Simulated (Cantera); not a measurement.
Standard-state values (1 bar) from the NASA 1993 polynomials, evaluated with Cantera. Values are per mole of reaction as written; species without (g) are pure solids or liquids, kept so even where they would boil at 1 bar.

Problem. Between 300 and 1000 K, where is each reaction favourable under standard conditions?
- 3 LiF(g) + N2(g) → NF3(g) + Li3N

Solution. 
- 3 LiF(g) + N2(g) → NF3(g) + Li3N: ΔG° is 867 kJ at 300 K and 1180 kJ at 1000 K; it stays positive (K < 1). ΔH° is 759 kJ and ΔS° -422 J/K at 1000 K.
